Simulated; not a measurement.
A set of cells, compared by their volume per atom.

Cell A: Sr (fcc, Fm-3m), 1 atom in the cell, k-point mesh 18×18×18 on the run's own vectors.
```
Sr
1.0
    0.00000     3.01931     3.01931
    3.01931     0.00000     3.01931
    3.01931     3.01931     0.00000
Sr
1
Direct
  0.00000   0.00000   0.00000
```

Cell B: Sr (bcc, Im-3m), 1 atom in the cell, k-point mesh 18×18×18 on the run's own vectors.
```
Sr
1.0
   -2.38573     2.38573     2.38573
    2.38573    -2.38573     2.38573
    2.38573     2.38573    -2.38573
Sr
1
Direct
  0.00000   0.00000   0.00000
```

Cell C: Sr (I4₁/amd), 2 atoms in the cell; this is a cell whose start was taken from, or built on, an entry of a structure database, and that this text hasn't matched to a measured one, k-point mesh 18×18×18 on the run's own vectors.
```
CELL_PARAMETERS angstrom
      0.00000     0.00000     4.01458
     -3.73229     3.73229     2.00729
     -3.73229    -3.73229     2.00729
ATOMIC_POSITIONS crystal
  Sr 0.00000 0.00000 0.00000
  Sr 0.25000 0.50000 0.50000
```

Computed with an electronic-structure code (plane waves, PAW), the program's default PAW set. Each column's cells are at rest at that level. No structure search was made; lower ones may exist. The meshes named are those of the closing points.

Values (Å³):

```json
[
 {"system": "A", "PBE": "55.05", "r2SCAN (own geometry)": "56.83"},
 {"system": "B", "PBE": "54.32", "r2SCAN (own geometry)": "56.16"},
 {"system": "C", "PBE": "55.92", "r2SCAN (own geometry)": "55.83"}
]
```

With PBE the value is lowest for B and highest for C. With r2SCAN (own geometry) the value is lowest for C and highest for A.

The program is a code for electronic structure.
